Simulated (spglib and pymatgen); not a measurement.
Hg in I4₁/amd

Space group I4₁/amd, origin choice 1 (No. 141); a = 5.8595 Å, b = 5.8595 Å, c = 3.1451 Å, α = 90.00°, β = 90.00°, γ = 90.00°

| atom | site | symmetry | x | y | z |
|---|---|---|---|---|---|
| Hg | 4a | -4m2 | 0.0000 | 0.0000 | 0.0000 |

Task: Generate every atomic position in the conventional cell.

Result: 4 atoms, in fractional coordinates:

| atom | x | y | z |
|---|---|---|---|
| Hg | 0.0000 | 0.0000 | 0.0000 |
| Hg | 0.0000 | 0.5000 | 0.2500 |
| Hg | 0.5000 | 0.0000 | 0.7500 |
| Hg | 0.5000 | 0.5000 | 0.5000 |

Structure: Materials Project mp-1184591, relaxed with DFT. By spglib and pymatgen, symprec 0.01 Å.
